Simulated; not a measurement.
# Habitual settings against a tight run: BaCdAsF (P4/nmm, 8 atoms in the cell)

Self-consistent single point.

```yaml
crystal:
  lattice:
    - [4.38005, 0.00000, 0.00000]
    - [0.00000, 4.38005, 0.00000]
    - [0.00000, 0.00000, 9.43132]
  atoms:
    - { symbol: Ba, position: [0.00000, 0.50000, 0.84508] }
    - { symbol: Ba, position: [0.50000, 0.00000, 0.15492] }
    - { symbol: Cd, position: [0.50000, 0.50000, 0.50000] }
    - { symbol: Cd, position: [0.00000, 0.00000, 0.50000] }
    - { symbol: As, position: [0.00000, 0.50000, 0.32194] }
    - { symbol: As, position: [0.50000, 0.00000, 0.67806] }
    - { symbol: F, position: [0.50000, 0.50000, 0.00000] }
    - { symbol: F, position: [0.00000, 0.00000, 0.00000] }
```

Method of the run: PBEsol, default PAW files made with PBE (plane waves).

Base settings: basis.ecutwfc = 420 eV; kpoints.mp_grid.grid = 4 4 2; hamiltonian.xc = pbesol; hamiltonian.pseudopotentials = {kind: paw} (the program's default PAW files); scf.occupations.method = fixed.

Tight run (finer mesh or higher cutoff; not a proven limit): basis.ecutwfc: 420 eV → 590 eV; kpoints.mp_grid.grid: 4 4 2 → 6 6 3; scf.convergence.dr2_threshold: default (1e-07 eV) → 1e-09 eV. It gave top of the valence band (on the code's own zero) 10.24 eV; gap on the k-point mesh 0.90 eV; pressure -0.15 GPa; largest force (vector length) 0.055 eV/Å.

Quick runs, as changes from the base:
- A: the base itself
- B: basis.ecutwfc: 420 eV → 335 eV; kpoints.mp_grid.grid: 4 4 2 → 2 2 2; hamiltonian.xc: pbesol → lda; scf.occupations.method: fixed → fermi_dirac; scf.occupations.width: default → 0.136 eV [LDA (PW92)]
- C: basis.ecutwfc: 420 eV → 250 eV; kpoints.mp_grid.grid: 4 4 2 → 1 1 1; scf.occupations.method: fixed → fermi_dirac; kpoints.mp_grid.shift: default → 0.5 0.5 0.5; scf.occupations.width: default → 0.5 eV; scf.convergence.dr2_threshold: default (1e-07 eV) → 0.0001 eV
- D: basis.ecutwfc: 420 eV → 295 eV; kpoints.mp_grid.grid: 4 4 2 → 4 4 4; scf.convergence.dr2_threshold: default (1e-07 eV) → 0.001 eV
- E: kpoints.mp_grid.grid: 4 4 2 → 3 3 3; hamiltonian.xc: pbesol → b3lyp [B3LYP]
- F: kpoints.mp_grid.grid: 4 4 2 → 3 3 3; hamiltonian.xc: pbesol → hse06 [HSE06]

Energies are extrapolated to zero smearing width, which holds to low order in the width alone.

Dashes: energy of B, E, F, another energy zero; gap of C, left out as unsure on this mesh or at this smearing; count of E, F, another kind of functional, whose work the count does not hold.

Gaps are read on each run's own mesh, which may miss the band edges.

† marks runs with another functional, U, potentials or spin treatment: their distance from the tight run is not a convergence error alone.

The count of work is k-points × plane waves × bands × iterations; it is no time. 

Pressures in the table are the program's without its Pulay estimate, at a fixed set of plane waves; the tight run's value above holds the estimate.

The starting cell comes from a database of computed structures (which also holds hypothetical and non-ambient phases and stackings), without a prior relaxation at this level. Its lattice was rescaled by a random factor within 2.5 % of one.

```
run  energy less tight (meV/atom)  pressure less tight (GPa)  largest miss in a force vector (eV/Å)  gap on the mesh less tight (eV)  count of work / tight
---  ----------------------------  -------------------------  -------------------------------------  -------------------------------  ---------------------
A                            10.3                      -0.14                                  0.058                           -0.014                   0.32
B†                              –                      -5.68                                  0.500                           -0.205                   0.12
C                           690.0                     -65.30                                  2.944                                –                  0.011
D                           267.0                     -13.18                                  0.090                           -0.009                   0.21
E†                              –                       5.03                                  0.288                            1.161                      –
F†                              –                       2.27                                  0.099                            0.780                      –
```

Among the runs at the tight run's level, the energy misses run from 10.3 to 690.0 meV/atom.

Left out of this page: 2 runs of the series outside the window shown, repeating another row's setting, or not comparable.

Keys are those of the program.
